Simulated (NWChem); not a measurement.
Isomers of C3H5FSi, each optimised at PBE0/def2-SVP with NWChem, gas phase unless a solvent is named. Flexible species stand in one conformer each, which need not be the lowest.  Relative energies count from the lowest isomer at each level and are electronic, without zero-point energy, on those geometries.

A: [SiH2](CF)C#C
B: C#C[C@@H](F)[SiH3]
C: C1C[SiH2]C=1F

```
quantity                                                         A     B     C
------------------------------------------------------------  ----  ----  ----
relative energy, PBE0/def2-SVP (kcal/mol)                     22.5  32.6   0.0
relative energy, M06-2X/def2-TZVP (kcal/mol)                  12.5  25.6   0.0
dipole (D), PBE0/def2-SVP                                     1.39  1.63  1.47
SMD solvation free energy in water, PBE0/def2-SVP (kcal/mol)   0.5   0.4   2.1
```
